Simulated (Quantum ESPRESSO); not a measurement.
Rb₂InGaCl₆: field gradients at the nuclei

```
GaInRb2Cl6
1.0
    0.00000     5.41012     5.41012
    5.41012     0.00000     5.41012
    5.41012     5.41012     0.00000
Rb In Ga Cl
2 1 1 6
Direct
  0.75000   0.75000   0.75000
  0.25000   0.25000   0.25000
  0.50000   0.50000   0.50000
  0.00000   0.00000   0.00000
  0.73649   0.26351   0.26351
  0.26351   0.73649   0.73649
  0.26351   0.73649   0.26351
  0.73649   0.26351   0.73649
  0.26351   0.26351   0.73649
  0.73649   0.73649   0.26351
```
Geometry: a computed entry of the Materials Project; it was not checked against measured cells. It is Rb2InGaCl6 in Fm-3m; whether this form has been observed was not checked. Stability against distortions was not tested.

Convention: |Vzz| is the largest principal value, η_Q = (Vxx − Vyy)/Vzz, |C_Q| = |eQVzz/h|. Cores are frozen. Against all-electron runs on small test molecules, this scheme's |Vzz| missed by −3 to −9 % on Cl. Static lattice: thermal averaging is not included.

Quadrupole moments taken as inputs (sizes, barn, from the tables of PySCF and pymatgen): ⁸⁵Rb 0.276, ¹¹⁵In 0.77, ⁶⁹Ga 0.171, ³⁵Cl 0.0817.

Task: What do the calculations give at each independent site (field gradients by PBE PAW (JTH datasets; density from pw.x of a modified build of Quantum ESPRESSO, gradients reconstructed from it by a script), 25 Ha, k-mesh 4×4×4 through Γ)?

Result: 
```json
[
 {"site": "Rb (atoms 1, 2)", "site symmetry": "-43m", "Vzz (10²¹ V/m²)": "0", "η_Q": "–", "∣C_Q∣ (MHz)": "0 (⁸⁵Rb)"},
 {"site": "In (atom 3)", "site symmetry": "m-3m", "Vzz (10²¹ V/m²)": "0", "η_Q": "–", "∣C_Q∣ (MHz)": "0 (¹¹⁵In)"},
 {"site": "Ga (atom 4)", "site symmetry": "m-3m", "Vzz (10²¹ V/m²)": "0", "η_Q": "–", "∣C_Q∣ (MHz)": "0 (⁶⁹Ga)"},
 {"site": "Cl (atoms 5, 6, 7, 8, 9, 10)", "site symmetry": "4mm", "Vzz (10²¹ V/m²)": "13.40", "η_Q": "0.00", "∣C_Q∣ (MHz)": "26.5 (³⁵Cl)"}
]
```
